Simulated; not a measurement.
Spin states of Al(iBu)3, started from a rough parent molecule geometry. Each multiplicity (1, 3) was relaxed separately from this start (or a copy with other small noise):

```xyz
40

Al     0.1752     0.3258     0.1442
C      0.6062     0.0662    -1.8533
C      2.0752     0.3734    -2.1424
C      2.9694    -0.6793    -1.5350
C      2.4785     1.7816    -1.5960
H     -0.0047     0.8304    -2.3984
H      0.3392    -0.8798    -2.3088
H      2.2388     0.4198    -3.2773
H      2.8221    -0.6838    -0.4718
H      4.0229    -0.4860    -1.7340
H      2.7587    -1.6841    -1.9575
H      2.3242     1.7533    -0.5004
H      1.8456     2.5000    -2.0136
H      3.4786     1.9855    -1.8079
C      0.4852    -1.0640     1.6206
C     -0.0681    -2.4950     1.3711
C      0.6665    -3.1573     0.2640
C     -1.5509    -2.3928     1.0523
H      0.0451    -0.6593     2.5366
H      1.5476    -1.1189     1.8869
H      0.0672    -3.0457     2.3272
H      0.5678    -2.5951    -0.6720
H      0.2931    -4.1776     0.1105
H      1.7590    -3.2419     0.5271
H     -1.6718    -1.7825     0.1916
H     -2.1050    -1.9172     1.8632
H     -1.9356    -3.4221     0.8822
C     -0.4408     2.0957     0.7189
C     -1.9667     2.3122     0.8003
C     -2.5185     1.4821     1.9149
C     -2.6351     1.8832    -0.5352
H     -0.0601     2.8678    -0.0762
H     -0.0043     2.4884     1.6345
H     -2.2445     3.3638     0.9913
H     -2.2879     0.3435     1.6976
H     -3.6017     1.5517     1.9976
H     -2.0841     1.7452     2.8479
H     -2.3433     0.8405    -0.7432
H     -2.3115     2.5385    -1.3105
H     -3.7315     1.9336    -0.4467
```

Charge 0. Energies are electronic, without zero-point terms. Runs at multiplicity 5 are not shown (unconverged, doubtful or too high), so this orders the listed states alone. The multiplicity alone is fixed; the spatial state is the one that the search reached.

Results with PBE0/def2-SVP (unrestricted):

| state | ΔE (kcal/mol) | <S²> | point group | bonding | Hessian |
|---|---|---|---|---|---|
| singlet | 0.0 | 0.00 | C1 | same bonds, trigonal planar | very flat minimum (lowest mode 14 cm⁻¹; its symmetry is not resolved) |
| triplet | 69.0 | 2.00 | C1 | complex of C8H18Al + C4H9 (closest contact H···H 2.4 Å) | minimum of the loosely bound pieces |

- singlet: distances Al1–C2 1.991 Å, Al1–C15 1.987 Å, Al1–C28 1.990 Å; angles at Al1 117, 118, 125°.
- triplet: distances Al1–C2 2.015 Å, Al1–C15 2.025 Å; angles at Al1 126°.

triplet: Which piece holds the spin is not read from the run.
triplet: Distances between the pieces and their soft modes are only loosely converged.
